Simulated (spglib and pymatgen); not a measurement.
## Pr$_{3}$Si$_{2}$ClO$_{8}$ in C2/c

Space group C2/c (No. 15); a = 14.2585 Å, b = 6.4619 Å, c = 8.8232 Å, α = γ = 90.00°, β = 98.32°

| atom | site | symmetry | x | y | z |
|---|---|---|---|---|---|
| Pr | 8f | 1 | 0.1858 | 0.1055 | 0.6715 |
| Pr | 4e | 2 | 0.0000 | 0.4271 | 0.2500 |
| Si | 8f | 1 | 0.1583 | 0.4462 | 0.0259 |
| Cl | 4e | 2 | 0.0000 | 0.0250 | 0.7500 |
| O | 8f | 1 | 0.3455 | 0.1127 | 0.1535 |
| O | 8f | 1 | 0.2389 | 0.0581 | 0.4187 |
| O | 8f | 1 | 0.0777 | 0.6253 | 0.0331 |
| O | 8f | 1 | 0.1450 | 0.2630 | 0.1455 |

Q: How many optical modes are there at Γ, of which symmetry, and which show in IR and Raman spectra?

A: Point group 2/m, 28 atoms in the primitive cell, 84 modes. Γ = 20Ag + 22Bg + 20Au + 22Bu. Acoustic: Au + 2Bu. IR active: 19Au + 20Bu. Raman active: 20Ag + 22Bg. Silent: none. (Labels as in phonopy's character tables, standard setting.)

The structure is the DFT-relaxed one (GGA, GGA+U or r2SCAN) of Materials Project entry mp-554826. Analysis: spglib and pymatgen, 0.01 Å.
